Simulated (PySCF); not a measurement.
Gas-phase reaction: InH3 + 2 Cl = InHCl2 + 2 H

Method: PySCF energies plus ideal-gas RRHO corrections (1 bar). † marks an energy on the PBE0/def2-TZVP geometry and frequencies. CCSD(T) freezes the core. Open shells (unrestricted): Cl (multiplicity 2), H (multiplicity 2); the rest are closed-shell singlets. Spin-orbit splitting is ignored; it lowers the true energy and changes the entropy of Cl. In: scalar-relativistic def2 core potential, no spin-orbit coupling. InH3, InHCl2: computed as isolated molecules; such fragments, hydroxides, amides, oligomers or adducts are transient or little studied in the gas. CCSD(T) isn't extrapolated to the basis-set limit.

CCSD(T)/def2-SVP† gives ΔH°(298 K) = -173 kJ.

Question: What do LDA/def2-TZVP†, M06-2X/def2-TZVP†, HF/def2-TZVP† give?

Answer: LDA/def2-TZVP†: -264 kJ; M06-2X/def2-TZVP†: -241 kJ; HF/def2-TZVP†: -167 kJ. For scale, ΔH°(298 K) is -173 kJ at this level, -213 kJ at ωB97M-V/def2-TZVP†, and runs from -264 to -149 kJ over the 18 levels computed.
